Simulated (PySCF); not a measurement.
Gas-phase reaction: 2 AlH + Al₂O + 3 Cl₂ = AlCl₃.H₂O + 3 AlCl

Computed with PySCF and rigid-rotor harmonic-oscillator thermochemistry at 1 bar. S°(298 K) at PBE0/def2-TZVP differs from the NASA 1993 table for Al₂O (+6 J/mol/K); whether the harmonic model or the table's entry is off was not settled. † marks an energy on the PBE0/def2-TZVP geometry and frequencies. MP2 and CCSD(T) freeze the core. All species are closed-shell singlets. B3LYP is the form with VWN-RPA correlation. Adducts (AlCl₃.H₂O) have no counterpoise correction, and HF, PBE, BLYP, B3LYP and PBE0 lack dispersion. AlCl₃.H₂O: computed as isolated molecules; such fragments, hydroxides, amides, oligomers or adducts are transient or little studied in the gas. MP2 isn't extrapolated to the basis-set limit; its ΔH°(298 K) is -1576.1 kJ in def2-SVP and -1520.3 kJ in def2-TZVPP. CCSD(T) isn't extrapolated to the basis-set limit; its ΔH°(298 K) is -1500.0 kJ in def2-SVP and -1450.8 kJ in def2-TZVPP. The harmonic model lacks anharmonicity and excited electronic states, which grow with temperature; levels with a mode under 35 cm⁻¹ are left out. Soft modes under 120 cm⁻¹ make the harmonic entropy rough for Al₂O, AlCl₃.H₂O. Warning, large T1 diagnostic: Al₂O (CCSD(T)/def2-SVP†).

ΔH° and ΔS° at 298 K: B3LYP/def2-TZVP† -1388 kJ, -241 J/K; CCSD(T)/def2-SVP† -1500 kJ, -241 J/K; CCSD(T)/def2-TZVPP† -1451 kJ, -241 J/K; M06-2X/def2-TZVP† -1464 kJ, -241 J/K; MP2/def2-SVP† -1576 kJ, -241 J/K; PBE/def2-TZVP† -1379 kJ, -241 J/K.

### Question
With the heat capacities included, give log10 K (1 bar) at 600, 1000, 1200, 1400, 1800 K from B3LYP/def2-TZVP†, CCSD(T)/def2-SVP†, CCSD(T)/def2-TZVPP†, M06-2X/def2-TZVP†, MP2/def2-SVP†, PBE/def2-TZVP†.

### Answer
```
T (K)  B3LYP/def2-TZVP†  CCSD(T)/def2-SVP†  CCSD(T)/def2-TZVPP†  M06-2X/def2-TZVP†  MP2/def2-SVP†  PBE/def2-TZVP†
-----  ----------------  -----------------  -------------------  -----------------  -------------  --------------
600               108.3              118.1                113.8              114.9          124.7           107.5
1000               60.1               66.0                 63.4               64.1           69.9            59.6
1200               48.1               53.0                 50.8               51.4           56.3            47.7
1400               39.5               43.7                 41.8               42.3           46.5            39.1
1800               28.1               31.3                 29.9               30.3           33.5            27.8
```
